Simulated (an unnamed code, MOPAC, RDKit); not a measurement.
System: cyanogen, C2N2, net charge 0, singlet state. SMILES: N#CC#N

Atoms: N1, C2, C3, N4. Bonds: N1-C2, C2-C3, C3-N4.

Bond lengths (Å) and angles (degrees) optimised at UFF with RDKit; PM6 with MOPAC; MNDO with MOPAC; HF/STO-3G with the unnamed code; B3LYP/LANL2DZ with the unnamed code; B3LYP/6-31G* with the unnamed code, each started from the B3LYP-D3(BJ)/def2-TZVP structure (unnamed code) of the last column. A row stands for all coordinates that are equal there. 6-31G* holds six Cartesian d functions. No wavenumbers were computed at UFF, MNDO, HF/STO-3G, B3LYP/LANL2DZ, so these may be saddle points.

| coordinate | UFF | PM6 | MNDO | HF/STO-3G | B3LYP/LANL2DZ | B3LYP/6-31G* | B3LYP-D3(BJ)/def2-TZVP |
|---|---|---|---|---|---|---|---|
| N1-C2 | 1.157 | 1.155 | 1.162 | 1.160 | 1.183 | 1.164 | 1.152 |
| C2-C3 | 1.412 | 1.398 | 1.378 | 1.412 | 1.384 | 1.381 | 1.376 |
| N1-C2-C3 | 180.0 | 180.0 | 180.0 | 180.0 | 180.0 | 180.0 | 180.0 |

Mean signed difference of all 3 bond lengths from B3LYP-D3(BJ)/def2-TZVP: UFF 0.015 Å, PM6 0.009 Å, MNDO 0.007 Å, HF/STO-3G 0.017 Å, B3LYP/LANL2DZ 0.023 Å, B3LYP/6-31G* 0.009 Å.
